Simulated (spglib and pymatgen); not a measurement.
## Sr$_{3}$SnO in Pm-3m

Space group Pm-3m (No. 221); a = b = c = 5.152 Å, α = β = γ = 90.00°

| atom | site | symmetry | x | y | z |
|---|---|---|---|---|---|
| Sr | 3c | 4/mm.m | 0.0000 | 0.5000 | 0.5000 |
| Sn | 1a | m-3m | 0.0000 | 0.0000 | 0.0000 |
| O | 1b | m-3m | 0.5000 | 0.5000 | 0.5000 |

In a 2×2×2 supercell of the conventional cell, repeated periodically, the Sn atom at (0.0000, 0.0000, 0.0000) of the first cell is removed; no atom relaxes.

**Question.** Give the symmetry of the changed crystal and its independent sites.

**Answer.** Cubic, point group m-3m (order 48, from 48), Pearson symbol cP39. (No energy is implied.) Sites in one of the equivalent settings:

Space group Pm-3m (No. 221); a = 10.304 Å, b = 10.304 Å, c = 10.304 Å, α = 90.00°, β = 90.00°, γ = 90.00°

```csv
atom,site,symmetry,x,y,z
Sr,12i,m.m2,0.0000,0.2500,0.2500
Sr,12j,m.m2,0.2500,0.2500,0.5000
Sn,3d,4/mm.m,0.0000,0.0000,0.5000
Sn,3c,4/mm.m,0.0000,0.5000,0.5000
Sn,1b,m-3m,0.5000,0.5000,0.5000
O,8g,.3m,0.2500,0.2500,0.2500
```

Structure: Materials Project mp-7961, relaxed with DFT. By spglib and pymatgen, symprec 0.01 Å.
